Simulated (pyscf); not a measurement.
A first-order saddle from PySCF, ωB97X-D3(BJ)/def2-SVP:

```xyz
18

Si     0.1068     0.4110    -0.4012
Ge    -0.2563     1.7219     1.5516
Si    -1.3946     1.2072    -1.9986
Si     2.3091     0.2197    -1.1259
H      0.4000    -0.9350     0.9164
H      0.2269     0.9888     2.8069
H     -1.7334     2.1103     1.6715
H      0.5725     3.0078     1.3511
H     -1.0785     0.6491    -3.3434
H     -2.7677     0.8141    -1.5792
H     -1.2907     2.6984    -2.0295
H      2.3191    -0.2281    -2.5454
H      3.0186    -0.7655    -0.2640
H      2.9576     1.5587    -1.0124
B     -0.4564    -1.8316     0.7412
Cl    -0.5029    -1.8426    -1.2055
Cl     0.1592    -3.3798     1.3810
Cl    -2.0568    -1.2409     1.3595
```
Charge 0, spin multiplicity 1.

Surface: singlet, charge 0. Lowest wavenumbers (cm⁻¹): 207i, 29, 56, 71, 81.

Q: Name the species on either side of this saddle.

A: H₃Si–SiH(SiH₃)–GeH₃ + boron trichloride (Cl–B(Cl)–Cl) ⇌ H₃Si–Si(SiH₃)(Cl)–GeH₃ + Cl–BH–Cl, a four-centre exchange read from left to right: H–Si, B–Cl broken and Cl–Si, B–H formed. At ωB97M-D3(BJ)/def2-TZVP it lies +87.2 kJ/mol from the left side and +99.1 kJ/mol from the right (each side as separated species at their lowest minima found). On the reactant side the descent ends in a complex, 17.1 kJ/mol under the separated species and 90.0 kJ/mol under the saddle at ωB97X-D3(BJ)/def2-TZVP. On the product side the descent ends in a complex, 16.8 kJ/mol under the separated species and 106.7 kJ/mol under the saddle at ωB97X-D3(BJ)/def2-TZVP. At ωB97X-D3(BJ)/def2-TZVP the barrier from the zero used here is 72.9 kJ/mol. This is the saddle that the search found; another between the same sides may lie lower. Elements up to Kr have no core potential and no relativistic terms here.
